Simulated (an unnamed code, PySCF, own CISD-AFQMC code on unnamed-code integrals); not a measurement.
Series Al-XY, Y = fluoro, computed as singlets and as triplets. Gas-phase values, no solvent. One relaxed conformer stands for each flexible species; it need not be the lowest. Strings in code marks are SMILES.

Quantity: adiabatic spin-state energy, in kcal/mol. HF references are unrestricted for open shells and restricted for singlets. The restricted reference of `[F][Al-][Cl]`, `[OH][Al-][F]` and `[F][Al-][SH]` is unstable towards unrestricted orbitals. AFQMC values (own CISD-AFQMC code on the unnamed code integrals) carry a statistical error of up to ±0.35 kcal/mol (one standard error) and the bias of the phaseless constraint. Levels without diffuse functions put anions too high.

Level 1: composite: frozen-core CCSD(T) with HF/aug-cc-pVQZ and the correlation energy extrapolated as X^-3 from aug-cc-pVTZ and aug-cc-pVQZ, plus phaseless AFQMC minus CCSD(T) in aug-cc-pVDZ // PBE0-D3(BJ)/def2-TZVPD (unnamed code)
Level 2: PBE-D3(BJ)/def2-TZVPD // PBE0-D3(BJ)/def2-TZVPD (PySCF)
Level 3: PBE/aug-cc-pVTZ // PBE0-D3(BJ)/def2-TZVPD (unnamed code)
Level 4: HF/3-21G // PBE0-D3(BJ)/def2-TZVPD (PySCF)

```csv
species,level 2,level 3,level 4
`[F][Al-][Cl]`: multiplicity 3 minus multiplicity 1,45.1,41.5,39.8
`[F][Al-][SH]`: multiplicity 3 minus multiplicity 1,38.8,36.6,33.6
`[OH][Al-][F]`: multiplicity 3 minus multiplicity 1,44.9,38.2,39.5
```

Q: What does level 1 give for each?

A: 
- `[F][Al-][Cl]`: multiplicity 3 minus multiplicity 1: 44.8
- `[F][Al-][SH]`: multiplicity 3 minus multiplicity 1: 40.3
- `[OH][Al-][F]`: multiplicity 3 minus multiplicity 1: 42.3
